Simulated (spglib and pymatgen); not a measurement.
Film: Cs2KCuF6, Fm-3m (No. 225), a = b = c = 9.1199 Å, α = β = γ = 90.00°.

Substrate: Cu, Fm-3m (No. 225), a = b = c = 3.5774 Å, α = β = γ = 90.00°; face (111).

### Question
Find a small coincidence cell for low-index faces of Cs2KCuF6 on Cu (111), and its misfit.

### Answer
Several could match; the one computed here: lattice matching after Zur and McGill, cells up to 250 Å², about 3 % in length and 1 % in angle, strain as put on the film; geometry alone, chemistry at the interface ignored.

```
film face  film meshes  substrate meshes  area (Å²)  side 1 (Å)  side 2 (Å)  angle (°)  strain 1 (%)  strain 2 (%)
---------  -----------  ----------------  ---------  ----------  ----------  ---------  ------------  ------------
(001)                4                30      166.3       12.65       13.14       90.0          -1.9          +1.9
(110)                4                42      232.8       13.14       17.71       90.0          +1.9          -2.9
(111)                3                19      105.3       11.03       11.03       60.0          -1.3          -1.3
(211)                2                35      194.0       12.65       16.59       67.6          -1.9          -2.8
```

Cu: Coordinates from mp-30 of the Materials Project (computed, not measured).

Coordinates from mp-6968 of the Materials Project (computed, not measured). Worked out with spglib and pymatgen to 0.01 Å.
